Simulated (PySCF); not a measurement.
SMILES C[C](C)(C)[Be][OH] (C₄H₁₀BeO), singlet, GFN2-xTB optimised geometry.

```
16

Be     0.56     0.02     0.00
C     -1.19     0.03     0.00
C     -1.78    -1.30    -0.48
C     -1.75     0.29     1.41
C     -1.75     1.14    -0.91
H     -2.87    -1.25    -0.47
H     -1.47    -2.12     0.15
H     -1.47    -1.52    -1.50
H     -1.44    -0.49     2.10
H     -1.42     1.24     1.81
H     -2.85     0.30     1.39
H     -1.41     2.12    -0.59
H     -1.44     0.99    -1.94
H     -2.84     1.13    -0.88
O      1.93     0.02     0.00
H      2.87     0.02     0.00
```

Density from PBE0/def2-TZVP in PySCF at that geometry.

Minimum of the electron density along straight lines between bonded atoms, close to the bond critical point (lines longer than 1.1 times the sum of covalent radii, or with two minima, are not listed):

| bond | length / Å | ρ at the minimum / e bohr⁻³ | ∇²ρ there / e bohr⁻⁵ | position (fraction from the first atom) |
|---|---|---|---|---|
| Be1–C2 | 1.752 | 0.093 | 0.24 | 0.33 |
| C2–C3 | 1.537 | 0.239 | -0.56 | 0.49 |
| C2–C4 | 1.537 | 0.239 | -0.56 | 0.49 |
| C2–C5 | 1.537 | 0.239 | -0.56 | 0.49 |
| C3–H6 | 1.093 | 0.275 | -0.93 | 0.64 |
| C3–H7 | 1.088 | 0.279 | -0.95 | 0.64 |
| C3–H8 | 1.088 | 0.279 | -0.95 | 0.64 |
| C4–H9 | 1.088 | 0.279 | -0.95 | 0.64 |
| C4–H10 | 1.088 | 0.279 | -0.95 | 0.64 |
| C4–H11 | 1.093 | 0.275 | -0.93 | 0.64 |
| C5–H12 | 1.088 | 0.279 | -0.95 | 0.64 |
| C5–H13 | 1.088 | 0.279 | -0.95 | 0.64 |
| C5–H14 | 1.093 | 0.275 | -0.93 | 0.64 |
| Be1–O15 | 1.368 | (withheld) | 1.40 | 0.36 |
| O15–H16 | 0.942 | (withheld) | (withheld) | 0.82 |

### Question
What belongs in the gaps?

### Answer

- Be1–O15, ρ at the minimum / e bohr⁻³: 0.143
- O15–H16, ρ at the minimum / e bohr⁻³: 0.369
- O15–H16, ∇²ρ there / e bohr⁻⁵: -2.66
